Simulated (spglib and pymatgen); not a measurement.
Space group Cmcm (No. 63); a = 4.087 Å, b = 17.638 Å, c = 3.989 Å, α = β = γ = 90.00°

```tsv
atom	site	symmetry	x	y	z
Pr	4c	m2m	0.0000	0.1019	0.2500
Mn	4c	m2m	0.0000	0.2497	0.7500
Si	4c	m2m	0.0000	0.3211	0.2500
Si	4c	m2m	0.0000	0.4633	0.2500
```

Question: List all atoms of the conventional cell.

Answer: 16 atoms, in fractional coordinates:

```csv
atom,x,y,z
Pr,0.0000,0.1019,0.2500
Pr,0.0000,0.8981,0.7500
Pr,0.5000,0.3981,0.7500
Pr,0.5000,0.6019,0.2500
Mn,0.0000,0.2497,0.7500
Mn,0.0000,0.7503,0.2500
Mn,0.5000,0.2503,0.2500
Mn,0.5000,0.7497,0.7500
Si,0.0000,0.3211,0.2500
Si,0.0000,0.6789,0.7500
Si,0.5000,0.1789,0.7500
Si,0.5000,0.8211,0.2500
Si,0.0000,0.4633,0.2500
Si,0.0000,0.5367,0.7500
Si,0.5000,0.0367,0.7500
Si,0.5000,0.9633,0.2500
```

The structure is the DFT-relaxed one (GGA, GGA+U or r2SCAN) of Materials Project entry mp-1080530. Worked out with spglib and pymatgen to 0.01 Å.
